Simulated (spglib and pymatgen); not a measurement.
# HfBRh₃ in Pm-3m

```cif
data_BHfRh3
_chemical_formula_sum 'Hf1 B1 Rh3'
_space_group_name_H-M_alt 'Pm-3m'
_space_group_IT_number 221
_space_group_name_Hall '-P 4 2 3'
_cell_length_a 4.09526
_cell_length_b 4.09526
_cell_length_c 4.09526
_cell_angle_alpha 90.000
_cell_angle_beta 90.000
_cell_angle_gamma 90.000
loop_
_atom_site_label
_atom_site_type_symbol
_atom_site_symmetry_multiplicity
_atom_site_Wyckoff_symbol
_atom_site_fract_x
_atom_site_fract_y
_atom_site_fract_z
_atom_site_occupancy
Hf1 Hf 1 a 0.00000 0.00000 0.00000 1
B1 B 1 b 0.50000 0.50000 0.50000 1
Rh1 Rh 3 c 0.00000 0.50000 0.50000 1
```

### Question
Decompose the zone-centre vibrations into irreducible representations and say which are IR or Raman active.

### Answer
Point group m-3m, 5 atoms in the primitive cell, 15 modes. Γ = 4T1u + T2u. Acoustic: T1u. IR active: 3T1u. Raman active: none. Silent: T2u. (Labels as in phonopy's character tables, standard setting.)

Structure: Materials Project mp-1017578, relaxed with DFT. Worked out with spglib and pymatgen to 0.01 Å.
